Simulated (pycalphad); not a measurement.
Effect of Nb content in Ti-Nb

Source of the numbers: pycalphad with the COST 507 light-alloy database (1999); pressure 1 atm. These are 1990s assessments: newer ones move some temperatures and phases. Amounts are mole fractions of atoms. Diffusion is slow at the low end, where real alloys seldom reach equilibrium.

**Question.** One of these alloys has its liquidus at 2449 K, its solidus at 2339 K, and holds bcc 0.67, hcp 0.33 at 500 K. Which?
A. Ti-93.44Nb (wt.%)
B. Ti-60.4Nb (wt.%)
C. Ti-35.38Nb (wt.%)
D. Ti-19.35Nb (wt.%)
E. Ti-10.15Nb (wt.%)
F. Ti-79.03Nb (wt.%)

**Answer.** F, Ti-79.03Nb (wt.%). The others: Ti-10.15Nb (wt.%), liquidus 1955, solidus 1952; Ti-19.35Nb (wt.%), liquidus 1985, solidus 1971; Ti-35.38Nb (wt.%), liquidus 2077, solidus 2021; Ti-60.4Nb (wt.%), liquidus 2271, solidus 2160; Ti-93.44Nb (wt.%), liquidus 2636, solidus 2565
